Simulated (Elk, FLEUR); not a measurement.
An Elk input for a self-consistent single point of Li3Tl (Fm-3m, 4 atoms in the cell) (DFT, PBEsol, all-electron FP-LAPW, Elk's shipped species files, APW+lo basis with extra local orbitals):

```
tasks
  0

xctype
  22

tforce
  .true.

rgkmax
  8.0

gmaxvr
  18.0

lmaxapw
  10

lmaxo
  8

nxlo
  2

lorbcnd
  .true.

lradstp
  2

nrmtscf
  2.0

lmaxi
  4

stype
  3

swidth
  0.00367493

scale
  8.66358294

avec
    0.0000000000    0.7071067812    0.7071067812
    0.7071067812    0.0000000000    0.7071067812
    0.7071067812    0.7071067812    0.0000000000

sppath
  './'

atoms
  2   : nspecies
  'Li.in'   : spfname
  3   : natoms; atposl, bfcmt below
  0.7500000000  0.7500000000  0.7500000000    0.0 0.0 0.0
  0.2500000000  0.2500000000  0.2500000000    0.0 0.0 0.0
  0.5000000000  0.5000000000  0.5000000000    0.0 0.0 0.0
  'Tl.in'   : spfname
  1   : natoms; atposl, bfcmt below
  0.0000000000  0.0000000000  0.0000000000    0.0 0.0 0.0

ngridk
  6 6 6
```

### Question
Translate this input to FLEUR.

### Answer
One input that does it (others would too):

Input of the input generator:

```
Li3Tl crystal
&input film=f /
-0.0000000000 6.1260782460 6.1260782460
6.1260782460 0.0000000000 6.1260782460
6.1260782460 6.1260782460 0.0000000000
1.0
1.0 1.0 1.0

4
3 0.7500000000 0.7500000000 0.7500000000
3 0.2500000000 0.2500000000 0.2500000000
3 0.5000000000 0.5000000000 0.5000000000
81 0.0000000000 0.0000000000 0.0000000000

&comp jspins=1 /
&exco xctyp='PBEs' /
&kpt div1=6 div2=6 div3=6 gamma=t /
&end /
```

```xml
<?xml version="1.0" encoding="UTF-8" standalone="no"?>
<fleurInput fleurInputVersion="0.39">
   <comment>
      Li3Tl crystal                                                                                       
   </comment>
   <calculationSetup>
      <cutoffs Kmax="4.0" Gmax="16.0" GmaxXC="16.0" numbands="0"/>
      <scfLoop itmax="100" minDistance="0.00001" maxIterBroyd="25" imix="Anderson" alpha="0.05" precondParam="0.0" spinf="2.0"/>
      <coreElectrons ctail="T" frcor="F" kcrel="0" coretail_lmax="0"/>
      <xcFunctional name="PBEs" relativisticCorrections="F"/>
      <magnetism jspins="1"/>
      <soc l_soc="F" theta="0.0" phi="0.0" spav="F"/>
      <expertModes spex="0" secvar="F"/>
      <geometryOptimization l_f="T" forcealpha="1.0" forcemix="BFGS" epsdisp="0.00001" epsforce="0.00001"/>
      <ldaU l_linMix="F" mixParam="0.05" spinf="1.0"/>
   </calculationSetup>
   <cell>
      <bzIntegration valenceElectrons="16.0" mode="hist" fermiSmearingEnergy="0.00367493">
         <kPointListSelection listName="default-1"/>
         <!-- k-points included here -->
         <xi:include xmlns:xi="http://www.w3.org/2001/XInclude" href="kpts.xml"> </xi:include>
      </bzIntegration>
      <!-- symmetry operations included here -->
      <xi:include xmlns:xi="http://www.w3.org/2001/XInclude" href="sym.xml"> </xi:include>
      <bulkLattice scale="1.0">
         <bravaisMatrix>
            <row-1>    0.0000000000000000     6.1260782459999996     6.1260782459999996</row-1>
            <row-2>    6.1260782459999996     0.0000000000000000     6.1260782459999996</row-2>
            <row-3>    6.1260782459999996     6.1260782459999996     0.0000000000000000</row-3>
         </bravaisMatrix>
      </bulkLattice>
   </cell>
   <atomSpecies>
      <species name="Lithium (Li)" element="Li" atomicNumber="3">
         <mtSphere radius="2.53" gridPoints="873" logIncrement="0.012"/>
         <atomicCutoffs lmax="10" lnonsphr="8"/>
         <electronConfig flipSpins="F">
            <coreConfig>(1s1/2)</coreConfig>
            <valenceConfig>(2s1/2)</valenceConfig>
            <stateOccupation state="(2s1/2)" spinUp="0.5" spinDown="0.5"/>
         </electronConfig>
         <energyParameters s="2" p="2" d="3" f="4"/>
      </species>
      <species name="Thallium (Tl)" element="Tl" atomicNumber="81">
         <mtSphere radius="2.53" gridPoints="873" logIncrement="0.015"/>
         <atomicCutoffs lmax="10" lnonsphr="8"/>
         <electronConfig flipSpins="F">
            <coreConfig>(1s1/2) (2s1/2) (2p1/2) (2p3/2) (3s1/2) (3p1/2) (3p3/2) (4s1/2) (3d3/2) (3d5/2) (4p1/2) (4p3/2) (5s1/2) (4d3/2) (4d5/2) (4f5/2) (4f7/2) (5p1/2) (5p3/2)</coreConfig>
            <valenceConfig>(6s1/2) (5d3/2) (5d5/2) (6p1/2) (6p3/2)</valenceConfig>
            <stateOccupation state="(6p1/2)" spinUp="0.1666666666667" spinDown="0.1666666666667"/>
            <stateOccupation state="(6p3/2)" spinUp="0.3333333333333" spinDown="0.3333333333333"/>
         </electronConfig>
         <energyParameters s="6" p="6" d="6" f="5"/>
         <lo type="SCLO" l="2" n="5" eDeriv="0"/>
      </species>
   </atomSpecies>
   <atomGroups>
      <atomGroup species="Lithium (Li)">
         <relPos label="                   1">-1.000/4.000 -1.000/4.000 -1.000/4.000</relPos>
         <relPos label="                   2">1.000/4.000 1.000/4.000 1.000/4.000</relPos>
         <force calculate="T" relaxXYZ="TTT"/>
      </atomGroup>
      <atomGroup species="Lithium (Li)">
         <relPos label="                   3">1.000/2.000 1.000/2.000 1.000/2.000</relPos>
         <force calculate="T" relaxXYZ="TTT"/>
      </atomGroup>
      <atomGroup species="Thallium (Tl)">
         <relPos label="                   4">.0000000000 .0000000000 .0000000000</relPos>
         <force calculate="T" relaxXYZ="TTT"/>
      </atomGroup>
   </atomGroups>
   <output dos="F" band="F" slice="F">
      <checks vchk="F" cdinf="F"/>
      <bandDOS minEnergy="-.5*Htr" maxEnergy="0.5*Htr" sigma="0.015" storeEVData="T"/>
      <vacuumDOS vacdos="F" integ="F" star="F" nstars="0" locx1="0.0" locy1="0.0" locx2="0.0" locy2="0.0" nstm="0" tworkf="0.0"/>
      <unfoldingBand unfoldBand="F" supercellX="1" supercellY="1" supercellZ="1"/>
      <plotting iplot="0" polar="F">
         <plot TwoD="T" vec1="  1.0  0.0  0.0" vec2="  0.0  1.0  0.0" vec3="  0.0  0.0  1.0" zero="  0.0  0.0  0.0" file="plot"/>
      </plotting>
      <chargeDensitySlicing numkpt="0" minEigenval="0.0" maxEigenval="0.0" nnne="0" pallst="F"/>
      <specialOutput eonly="F"/>
      <magneticCircularDichroism mcd="F" energyLo="-10.0" energyUp="0.0"/>
   </output>
  <!-- We include the file relax.xml here to enable relaxations (see documentation) -->
  <xi:include xmlns:xi="http://www.w3.org/2001/XInclude" href="relax.xml"> <xi:fallback/> </xi:include>
</fleurInput>
```

Basis, cutoffs, solver keys and any potentials are the target program's own. This input uses DFT, PBEsol, all-electron FLAPW (FLEUR), scalar-relativistic valence.

The starting cell comes from a database of computed structures (which also holds hypothetical and non-ambient phases and stackings), without a prior relaxation at this level. For this run, on top of that: lattice scaled by 0.98.
